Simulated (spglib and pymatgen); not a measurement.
Simulated powder pattern, Cu Kα1, λ = 1.54056 Å (kinematic, ideal powder, no thermal factors, no anomalous dispersion; the 14 strongest lines at most, above 1 %, up to 2θ = 90°):

```tsv
2θ (°)	I/Imax (%)
14.07	100
31.85	11
31.88	21
32.91	10
32.95	20
36.94	35
39.67	12
39.72	23
43.10	5.5
46.42	15
46.43	7.6
50.27	10
56.08	12
56.13	5.8
```

Q: Pick the candidate that matches the pattern.
A) MoSeS, P-3m1 (No. 164), a = b = 3.2500 Å, c = 35.8621 Å, α = β = 90.00°, γ = 120.00°
B) MoSeS, P-3m1 (No. 164), a = b = 3.2525 Å, c = 13.6173 Å, α = β = 90.00°, γ = 120.00°
C) Li(TaS2)2, P-3m1 (No. 164), a = b = 3.3597 Å, c = 12.8935 Å, α = β = 90.00°, γ = 120.00°
D) TaMoS4, Cm (No. 8), a = 12.7259 Å, b = 3.2743 Å, c = 5.6784 Å, α = γ = 90.00°, β = 98.60°

A: D, TaMoS4, Cm (No. 8), a = 12.7259 Å, b = 3.2743 Å, c = 5.6784 Å, α = γ = 90.00°, β = 98.60°

Other candidates: Li(TaS2)2, DFT-relaxed, Materials Project mp-1222716; MoSeS, DFT-relaxed, Materials Project mp-1027492; MoSeS, DFT-relaxed, Materials Project mp-1221404.

Structure: Materials Project mp-1217917, relaxed with DFT. (spglib and pymatgen; tolerance 0.01 Å.)
